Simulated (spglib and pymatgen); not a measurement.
Sr₂FeSbO₆: one structure

```yaml
crystal:
  lattice:
    - [4.90592, -2.83392, 0.00000]
    - [4.90592, 2.83392, 0.00000]
    - [-3.31078, 0.00000, 4.64084]
  atoms:
    - { symbol: Sr, position: [0.25020, 0.25020, 0.74665] }
    - { symbol: Sr, position: [0.74980, 0.74980, 0.25335] }
    - { symbol: Fe, position: [0.00000, 0.00000, 0.00000] }
    - { symbol: Sb, position: [0.50000, 0.50000, 0.50000] }
    - { symbol: O, position: [0.74835, 0.74835, 0.80150] }
    - { symbol: O, position: [0.25165, 0.25165, 0.19850] }
    - { symbol: O, position: [0.72015, 0.22325, 0.71900] }
    - { symbol: O, position: [0.27985, 0.77675, 0.28100] }
    - { symbol: O, position: [0.77675, 0.27985, 0.28100] }
    - { symbol: O, position: [0.22325, 0.72015, 0.71900] }
```

**Question.** Give the reciprocal lattice vectors (with 2π) and the volume of the Brillouin zone.

**Answer.** rows in 1/Å:
```
 0.6404  -1.1086   0.4568
 0.6404   1.1086   0.4568
 0.0000   0.0000   1.3539
```

Zone volume 1.922 Å⁻³.

**Question.** Reduce the Γ-centred 6×6×6 Monkhorst–Pack mesh by symmetry and time reversal: how many points are left?

**Answer.** 68 of 216.

The structure is the DFT-relaxed one (GGA, GGA+U or r2SCAN) of Materials Project entry mp-1218824. Analysis: spglib and pymatgen, 0.01 Å.
